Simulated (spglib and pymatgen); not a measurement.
**TbTl(WO4)2 structure problem**

An unreduced description of a crystal follows.

```
TbTl(WO4)2
1.0
    4.84628     0.00000    -5.72103
    0.00000   -10.68347     0.00000
  -10.32400     5.34174     5.72103
O Tb Tl W
16 2 2 4
Direct
  0.45281   0.98544   0.07305
  0.04981   0.72372   0.54961
  0.18635   0.01521   0.43717
  0.56571   0.83224   0.25085
  0.49321   0.35840   0.77075
  0.06571   0.14544   0.25085
  0.54981   0.55272   0.54961
  0.50941   0.17976   0.85191
  0.99321   0.13918   0.77075
  0.81627   0.52295   0.18549
  0.00941   0.39898   0.85191
  0.31627   0.38937   0.18549
  0.68635   0.14879   0.43717
  0.95281   0.81444   0.07305
  0.43691   0.70592   0.37181
  0.93691   0.39272   0.37181
  0.25131   0.99323   0.81133
  0.75131   0.54493   0.81133
  0.25131   0.56338   0.81133
  0.75131   0.97478   0.81133
  0.89243   0.06873   0.42105
  0.11019   0.46943   0.20161
  0.39243   0.07915   0.42105
  0.61019   0.45901   0.20161
```

Task: What is the symmetry of this crystal? Give space group, standard cell and sites.

Result: Monoclinic, point group 2/m, Pearson symbol mS48; the primitive cell holds 24 atoms. Sites, in one of the equivalent choices of origin:

Space group C2/c (No. 15); a = 10.9554 Å, b = 10.6835 Å, c = 7.4978 Å, α = γ = 90.00°, β = 130.27°

```json
[
 {"atom": "Tb", "site": "4e", "symmetry": "2", "x": "0.0000", "y": "0.2241", "z": "0.2500"},
 {"atom": "Tl", "site": "4e", "symmetry": "2", "x": "0.0000", "y": "0.2057", "z": "0.7500"},
 {"atom": "W", "site": "8f", "symmetry": "1", "x": "0.1951", "y": "0.4948", "z": "0.2186"},
 {"atom": "O", "site": "8f", "symmetry": "1", "x": "0.3129", "y": "0.0668", "z": "0.0592"},
 {"atom": "O", "site": "8f", "symmetry": "1", "x": "0.2802", "y": "0.3434", "z": "0.3751"},
 {"atom": "O", "site": "8f", "symmetry": "1", "x": "0.0203", "y": "0.3904", "z": "0.4675"},
 {"atom": "O", "site": "8f", "symmetry": "1", "x": "0.1309", "y": "0.0855", "z": "0.1898"}
]
```

The structure is the DFT-relaxed one (GGA, GGA+U or r2SCAN) of Materials Project entry mp-1208360. By spglib and pymatgen, symprec 0.01 Å.
